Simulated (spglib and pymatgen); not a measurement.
Space group Cmcm (No. 63); a = 6.886 Å, b = 11.305 Å, c = 8.616 Å, α = β = γ = 90.00°

```json
[
 {"atom": "Rb", "site": "4a", "symmetry": "2/m..", "x": "0.0000", "y": "0.0000", "z": "0.0000"},
 {"atom": "Hf", "site": "4c", "symmetry": "m2m", "x": "0.0000", "y": "0.6925", "z": "0.2500"},
 {"atom": "Cd", "site": "4c", "symmetry": "m2m", "x": "0.0000", "y": "0.3092", "z": "0.2500"},
 {"atom": "F", "site": "8g", "symmetry": "..m", "x": "0.2075", "y": "0.1422", "z": "0.2500"},
 {"atom": "F", "site": "4c", "symmetry": "m2m", "x": "0.0000", "y": "0.5122", "z": "0.2500"},
 {"atom": "F", "site": "8f", "symmetry": "m..", "x": "0.0000", "y": "0.7030", "z": "0.0167"},
 {"atom": "F", "site": "8g", "symmetry": "..m", "x": "0.3243", "y": "0.3462", "z": "0.2500"}
]
```

Question: Treat the ions as point charges Rb +1, Hf +4, Cd +2, F -1: what are the Madelung potentials and the lattice sum per formula unit?

Answer: Ewald energy -139.62 eV per RbHfCdF7 (-13471 kJ/mol). Potentials: Rb (4a) -9.94 V, Hf (4c) -36.01 V, Cd (4c) -19.99 V, F (8g at 0.207, 0.142, 0.250) 11.75 V, F (4c) 11.86 V, F (8f) 13.17 V, F (8g at 0.324, 0.346, 0.250) 11.78 V (zero of potential: the cell average). This is the point-charge term alone, without repulsion, polarisation or covalency.

Coordinates from mp-1209212 of the Materials Project (computed, not measured). Analysis: spglib and pymatgen, 0.01 Å.
